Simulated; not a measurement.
AlH₂, SMILES [AlH2-] (connectivity only; charge and spin as stated), charge -1, multiplicity 1.

The structure is a stationary point at B3LYP-D3(BJ)/def2-TZVPD.

Two levels are set side by side: PBE/def2-TZVPD and PBE0/def2-TZVPD. Energy differences of separate SCF runs at the same geometry; the states with an electron removed or added have multiplicity 2. Differences are taken from unrounded values.

```tsv
quantity	PBE0
vertical ionisation energy (eV)	1.22
vertical singlet–triplet gap (eV)	0.77
```

Problem. What does PBE give, and how far is it from PBE0? (Estimate from the structure and the level; the computed values follow.)

Solution. 
```
quantity                            PBE  PBE minus PBE0
---------------------------------  ----  --------------
vertical ionisation energy (eV)    1.23            0.01
vertical singlet–triplet gap (eV)  0.80            0.03
```
